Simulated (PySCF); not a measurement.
Gas-phase reaction: PH3 + 3 SiH4 + 2 P ⇌ 3 H3SiPH2

Method: PySCF energies plus ideal-gas RRHO corrections (1 bar). † marks an energy on the PBE0/def2-TZVP geometry and frequencies. MP2 and CCSD(T) freeze the core. Open shells (unrestricted): P (multiplicity 4); the rest are closed-shell singlets. B3LYP is the form with VWN-RPA correlation. MP2 isn't extrapolated to the basis-set limit; its ΔH°(298 K) is -496.4 kJ in def2-SVP and -587.2 kJ in def2-TZVPP. CCSD(T) isn't extrapolated to the basis-set limit; its ΔH°(298 K) is -486.1 kJ in def2-SVP and -579.0 kJ in def2-TZVPP. The harmonic model lacks anharmonicity and excited electronic states, which grow with temperature; levels with a mode under 35 cm⁻¹ are left out. Internal rotation in H3SiPH2 is treated as a harmonic vibration of one conformer, which makes the entropy rough.

ΔH° and ΔS° at 298 K: B3LYP/def2-TZVP† -616 kJ, -311 J/K; CCSD(T)/def2-TZVPP† -579 kJ, -311 J/K; HF/def2-TZVP† -291 kJ, -311 J/K; MP2/def2-SVP† -496 kJ, -311 J/K; r2SCAN/def2-TZVP† -657 kJ, -311 J/K.

**Question.** With the heat capacities included, give log10 K (1 bar) at 600, 1000, 1400, 1800, 2500 K from B3LYP/def2-TZVP†, CCSD(T)/def2-TZVPP†, HF/def2-TZVP†, MP2/def2-SVP†, r2SCAN/def2-TZVP†.

**Answer.** 
```
T (K)  B3LYP/def2-TZVP†  CCSD(T)/def2-TZVPP†  HF/def2-TZVP†  MP2/def2-SVP†  r2SCAN/def2-TZVP†
-----  ----------------  -------------------  -------------  -------------  -----------------
600                37.5                 34.3            9.2           27.1               41.1
1000               16.4                 14.4           -0.6           10.1               18.5
1400                7.5                  6.1           -4.7            3.0                9.0
1800                2.6                  1.5           -6.9           -0.9                3.8
2500               -2.1                 -2.9           -8.9           -4.6               -1.2
```
